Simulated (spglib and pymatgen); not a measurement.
GaSb: a form to analyse

Space group P6₃mc (No. 186); a = 4.3205 Å, b = 4.3205 Å, c = 7.1330 Å, α = 90.00°, β = 90.00°, γ = 120.00°

```tsv
atom	site	symmetry	x	y	z
Ga	2b	3m.	0.3333	0.6667	0.0007
Sb	2b	3m.	0.3333	0.6667	0.3742
```

### Question
Compute the powder pattern for Co Kα radiation (λ = 1.79026 Å).

### Answer
Simulated powder pattern, Co Kα, λ = 1.79026 Å (kinematic, ideal powder, no thermal factors, no anomalous dispersion; the 30 strongest lines at most, above 1 %, up to 2θ = 90°):

```csv
2θ (°),d (Å),I/Imax (%),hkl
27.68,3.742,100,(1 0 -1 0)
29.07,3.566,61,(0002)
31.35,3.313,88,(1 0 -1 1)
40.58,2.582,38,(1 0 -1 2)
48.96,2.160,86,(1 1 -2 0)
52.98,2.007,89,(1 0 -1 3)
57.17,1.871,14,(2 0 -2 0)
57.95,1.848,55,(1 1 -2 2)
59.29,1.810,15,(2 0 -2 1)
65.41,1.657,9.5,(2 0 -2 2)
67.57,1.610,1.0,(1 0 -1 4)
75.01,1.470,32,(2 0 -2 3)
78.54,1.414,11,(2 1 -3 0)
80.37,1.387,13,(2 1 -3 1)
81.22,1.375,2.5,(1 1 -2 4)
84.37,1.333,24,(1 0 -1 5)
85.83,1.315,9.4,(2 1 -3 2)
```

Coordinates from mp-1018059 of the Materials Project (computed, not measured). By spglib and pymatgen, symprec 0.01 Å.
